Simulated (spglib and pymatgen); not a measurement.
```cif
data_C2As2Cr2Na4O14
_chemical_formula_sum 'Na4 Cr2 As2 C2 O14'
_space_group_name_H-M_alt 'P21/m'
_space_group_IT_number 11
_space_group_name_Hall '-P 2yb'
_cell_length_a 5.35750
_cell_length_b 6.74196
_cell_length_c 9.12710
_cell_angle_alpha 90.000
_cell_angle_beta 92.229
_cell_angle_gamma 90.000
loop_
_atom_site_label
_atom_site_type_symbol
_atom_site_symmetry_multiplicity
_atom_site_Wyckoff_symbol
_atom_site_fract_x
_atom_site_fract_y
_atom_site_fract_z
_atom_site_occupancy
Na1 Na 4 f 0.23550 0.00220 0.77760 1
Cr1 Cr 2 e 0.21110 0.25000 0.34460 1
As1 As 2 e 0.28530 0.75000 0.42470 1
C1 C 2 e 0.27780 0.25000 0.07880 1
O1 O 2 e 0.68880 0.75000 0.05650 1
O2 O 2 e 0.05620 0.25000 0.13700 1
O3 O 2 e 0.46260 0.25000 0.18000 1
O4 O 4 f 0.19640 0.54840 0.32120 1
O5 O 2 e 0.14610 0.75000 0.59140 1
O6 O 2 e 0.39230 0.25000 0.54480 1
```

How many optical modes are there at Γ, of which symmetry, and which show in IR and Raman spectra?

Point group 2/m, 24 atoms in the primitive cell, 72 modes. Γ = 22Ag + 14Bg + 14Au + 22Bu. Acoustic: Au + 2Bu. IR active: 13Au + 20Bu. Raman active: 22Ag + 14Bg. Silent: none. (Labels as in phonopy's character tables, standard setting.)

Can this crystal be polar, piezoelectric or chiral, and how many independent tensor components has it?


- Point group: 2/m
- Centre of inversion: yes
- Chiral (Sohncke) group: no
- Spontaneous polarisation: forbidden
- Dielectric tensor: 4 independent; non-zero ε11, ε22, ε33, ε13
- Piezoelectric tensor: all zero
- Elastic tensor: 13 independent; non-zero C11, C12, C13, C15, C22, C23, C25, C33, C35, C44, C46, C55, C66

(Cartesian frame: b along y, a along x; Voigt indices.)

Coordinates from mp-771169 of the Materials Project (computed, not measured). Worked out with spglib and pymatgen to 0.01 Å.
